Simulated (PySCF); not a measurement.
Gas-phase reaction: GaH + C2H6 = GaH(CH3)2

Energies from PySCF, thermal terms from the rigid-rotor harmonic-oscillator model, ideal gas at 1 bar. † marks an energy on the PBE0/def2-TZVP geometry and frequencies; other levels use their own. MP2 freezes the core. 6-31G* has spherical d functions here. All species are closed-shell singlets. B3LYP is the form with VWN-RPA correlation. Ga: all electrons, no relativistic terms. Methyl groups turn as free rotors in GaH(CH3)2. GaH, GaH(CH3)2: computed as isolated molecules; such fragments, hydroxides, amides, oligomers or adducts are transient or little studied in the gas. MP2 isn't extrapolated to the basis-set limit; its ΔH°(298 K) is -103.6 kJ in def2-SVP and -127.2 kJ in def2-TZVPP. The harmonic model lacks anharmonicity and excited electronic states, which grow with temperature; levels with a mode under 35 cm⁻¹ are left out. Internal rotation in C2H6 is treated as a harmonic vibration of one conformer, which makes the entropy rough.

```json
[
 {"level": "B3LYP/def2-TZVP†", "ΔE electronic, kJ": "-63", "ΔH°(298 K), kJ": "-68", "ΔS°(298 K), J/K": "-108", "ΔG°(1600 K), kJ": "91"},
 {"level": "HF/6-31G*", "ΔE electronic, kJ": "-48", "ΔH°(298 K), kJ": "-55", "ΔS°(298 K), J/K": "-109", "ΔG°(1600 K), kJ": "108"},
 {"level": "MP2/def2-SVP†", "ΔE electronic, kJ": "-98", "ΔH°(298 K), kJ": "-104", "ΔS°(298 K), J/K": "-108", "ΔG°(1600 K), kJ": "56"},
 {"level": "MP2/def2-TZVPP†", "ΔE electronic, kJ": "-121", "ΔH°(298 K), kJ": "-127", "ΔS°(298 K), J/K": "-108", "ΔG°(1600 K), kJ": "33"},
 {"level": "PBE/def2-SVP", "ΔE electronic, kJ": "-79", "ΔH°(298 K), kJ": "-84", "ΔS°(298 K), J/K": "-107", "ΔG°(1600 K), kJ": "73"},
 {"level": "r2SCAN/def2-TZVP†", "ΔE electronic, kJ": "-106", "ΔH°(298 K), kJ": "-112", "ΔS°(298 K), J/K": "-108", "ΔG°(1600 K), kJ": "48"},
 {"level": "ωB97M-V/def2-TZVP†", "ΔE electronic, kJ": "-87", "ΔH°(298 K), kJ": "-93", "ΔS°(298 K), J/K": "-108", "ΔG°(1600 K), kJ": "67"}
]
```
ΔH° is lowest at MP2/def2-TZVPP† and highest at HF/6-31G*. No reference value is set beside these.
